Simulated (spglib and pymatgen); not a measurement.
Sc2CO in R-3m

Space group R-3m, hexagonal axes (No. 166); a = b = 3.2428 Å, c = 15.8702 Å, α = β = 90.00°, γ = 120.00°

| atom | site | symmetry | x | y | z |
|---|---|---|---|---|---|
| Sc | 6c | 3m | 0.0000 | 0.0000 | 0.2464 |
| C | 3b | -3m | 0.0000 | 0.0000 | 0.5000 |
| O | 3a | -3m | 0.0000 | 0.0000 | 0.0000 |

All O atoms are moved by 0.15 Å along [010], the rest is kept.

**Question.** Which space group has the crystal after this change?

**Answer.** Monoclinic, point group 2 (order 2, from 12), Pearson symbol mS8. (No energy is implied.) Sites in one of the equivalent settings:

Space group C2 (No. 5); a = 5.6167 Å, b = 3.2428 Å, c = 5.6116 Å, α = 90.00°, β = 109.49°, γ = 90.00°

| atom | site | symmetry | x | y | z |
|---|---|---|---|---|---|
| Sc | 4c | 1 | 0.2464 | 0.0000 | 0.7392 |
| C | 2b | 2 | 0.0000 | 0.5000 | 0.5000 |
| O | 2a | 2 | 0.0000 | 0.9537 | 0.0000 |

Coordinates from mp-1219429 of the Materials Project (computed, not measured). Analysis: spglib and pymatgen, 0.01 Å.
